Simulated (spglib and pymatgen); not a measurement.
Tm$_{2}$Re$_{3}$Si$_{5}$: a form to analyse

This cell was written in a non-standard basis with a shifted origin.

```
Tm2Re3Si5
1.0
  -10.91820    10.91820     5.45046
    0.00000    10.91820     0.00000
    0.00000    10.91820    -5.45046
Re Si Tm
12 20 8
Direct
  0.38488   0.96474   0.56745
  0.40780   0.19074   0.59037
  0.53226   0.04444   0.96483
  0.65672   0.39814   0.83929
  0.17964   0.37522   0.86221
  0.53226   0.54444   0.46483
  0.03226   0.54444   0.46483
  0.88488   0.21366   0.56745
  0.03226   0.04444   0.96483
  0.15672   0.69290   0.83929
  0.67964   0.62414   0.86221
  0.90780   0.89598   0.59037
  0.36012   0.21658   0.79269
  0.06011   0.42515   0.74268
  0.84585   0.13941   0.02842
  0.56011   0.05233   0.74268
  0.20440   0.02802   0.63697
  0.21867   0.44947   0.40124
  0.53226   0.53652   0.97275
  0.36012   0.71658   0.29269
  0.50441   0.53655   0.68698
  0.86012   0.56086   0.79269
  0.53226   0.05236   0.45691
  0.86012   0.06086   0.29269
  0.70440   0.87230   0.13697
  0.71867   0.39377   0.40124
  0.70440   0.37230   0.63697
  0.00441   0.16373   0.68698
  0.34585   0.19511   0.02842
  0.03226   0.53652   0.97275
  0.03226   0.05236   0.45691
  0.20440   0.52802   0.13697
  0.61069   0.37502   0.29326
  0.45383   0.21386   0.13640
  0.76970   0.74113   0.45227
  0.79482   0.69089   0.97739
  0.95383   0.68874   0.13640
  0.26970   0.89799   0.45227
  0.11069   0.90014   0.29326
  0.29482   0.84775   0.97739
```

Task: What is the symmetry of this crystal? Give space group, standard cell and sites.

Result: Tetragonal, point group 4/mmm, Pearson symbol tP40; the primitive cell holds 40 atoms. Sites, in one of the equivalent choices of origin:

Space group P4/mnc (No. 128); a = b = 10.918 Å, c = 5.450 Å, α = β = γ = 90.00°

```tsv
atom	site	symmetry	x	y	z
Tm	8h	m..	0.2374	0.0784	0.0000
Si	8g	..2	0.1721	0.3279	0.2500
Si	4e	4..	0.0000	0.0000	0.2421
Si	8h	m..	0.4721	0.1864	0.0000
Re	8h	m..	0.3526	0.3755	0.0000
Re	4d	2.22	0.0000	0.5000	0.2500
```

Structure: Materials Project mp-1200427, relaxed with DFT. Analysis: spglib and pymatgen, 0.01 Å.
